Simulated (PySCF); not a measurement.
Mo(NH)(S)(F)(NH2) (FH₃MoN₂S), SMILES [NH]=[Mo]([NH2])([F])=[S], multiplicity 1.

Geometry: PBE0-D3(BJ)/def2-SVP. The spin state was assumed, not searched. The structure was generated by enumeration; whether it is a known compound was not checked. The def2 effective core potentials stand for the cores of Mo; spin–orbit coupling is left out. Other conformers were not sampled.

Two levels are set side by side: PBE/def2-TZVP (PySCF) and B3LYP/def2-TZVP (PySCF). Same geometry, gas phase. Differences are taken from unrounded values.

```tsv
quantity	B3LYP	PBE	PBE minus B3LYP
orbital gap (eV)	4.71	3.26	-1.45
highest occupied level (eV)	-7.29	-6.33	0.96
lowest empty level (eV)	-2.58	-3.07	-0.49
dipole moment (D)	3.38	3.33	-0.06
mean polarisability (bohr³)	74.8	76.0	1.3
```

PBE's occupied levels lie high since its potential decays too fast outside the molecule; exact exchange lowers them and widens the gap. Differences between two approximate levels are no errors against the true value.

Rough cost on one machine, each run with all the roots and properties that it gave: B3LYP against PBE within a factor of 2.
